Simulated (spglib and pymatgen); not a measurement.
This cell was written in a non-standard basis with a shifted origin.

```xyz
4
Lattice="0.0000 0.0000 4.8008 -4.7181 -3.2856 4.8008 4.7181 0.0000 4.8008" Properties=species:S:1:pos:R:3 pbc="T T T"
Ga    -1.9172    -1.3353     5.1338
Ga     0.4418    -1.3353     7.2558
Mg    -1.9172    -2.9781     7.5247
Mg    -4.2762    -2.9781     4.8650
```

Reduce this cell to its standard setting and name the space group.

Orthorhombic, point group mmm, Pearson symbol oP4; the primitive cell holds 4 atoms. Sites, in one of the equivalent choices of origin:

Space group Pmma (No. 51); a = 4.718 Å, b = 3.286 Å, c = 4.801 Å, α = β = γ = 90.00°

```csv
atom,site,symmetry,x,y,z
Mg,2f,mm2,0.2500,0.5000,0.7230
Ga,2e,mm2,0.2500,0.0000,0.2210
```

The structure is the DFT-relaxed one (GGA, GGA+U or r2SCAN) of Materials Project entry mp-1094863. Worked out with spglib and pymatgen to 0.01 Å.
